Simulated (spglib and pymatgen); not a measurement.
Simulated powder pattern, Co Kα, λ = 1.79026 Å (kinematic, ideal powder, no thermal factors, no anomalous dispersion; the 14 strongest lines at most, above 1 %, up to 2θ = 90°):

```json
[
 {"2θ (°)": "17.86", "I/Imax (%)": "44"},
 {"2θ (°)": "17.98", "I/Imax (%)": "21"},
 {"2θ (°)": "24.92", "I/Imax (%)": "64"},
 {"2θ (°)": "25.12", "I/Imax (%)": "26"},
 {"2θ (°)": "25.60", "I/Imax (%)": "28"},
 {"2θ (°)": "25.97", "I/Imax (%)": "54"},
 {"2θ (°)": "36.18", "I/Imax (%)": "100"},
 {"2θ (°)": "36.43", "I/Imax (%)": "48"},
 {"2θ (°)": "43.49", "I/Imax (%)": "18"},
 {"2θ (°)": "44.72", "I/Imax (%)": "15"},
 {"2θ (°)": "45.05", "I/Imax (%)": "16"},
 {"2θ (°)": "51.14", "I/Imax (%)": "25"},
 {"2θ (°)": "51.57", "I/Imax (%)": "16"},
 {"2θ (°)": "53.40", "I/Imax (%)": "34"}
]
```

Question: Which structure gives this pattern?
A. CsHgCl3, P3₂ (No. 145), a = b = 13.3872 Å, c = 9.4697 Å, α = β = 90.00°, γ = 120.00°
B. CsHgBr3, C2/c (No. 15), a = 23.9349 Å, b = 8.0801 Å, c = 14.5094 Å, α = γ = 90.00°, β = 125.32°
C. CsPbBr3, Pnma (No. 62), a = 8.4538 Å, b = 11.8789 Å, c = 8.1011 Å, α = β = γ = 90.00°
D. Cs3Bi2Br9, C2/c (No. 15), a = 14.1656 Å, b = 8.2060 Å, c = 20.2536 Å, α = γ = 90.00°, β = 90.82°

Answer: B, CsHgBr3, C2/c (No. 15), a = 23.9349 Å, b = 8.0801 Å, c = 14.5094 Å, α = γ = 90.00°, β = 125.32°

Other candidates: CsHgCl3, DFT-relaxed, Materials Project mp-29845; CsPbBr3, DFT-relaxed, Materials Project mp-567629; Cs3Bi2Br9, DFT-relaxed, Materials Project mp-680674.

The structure is the DFT-relaxed one (GGA, GGA+U or r2SCAN) of Materials Project entry mp-1194175. Analysis: spglib and pymatgen, 0.01 Å.
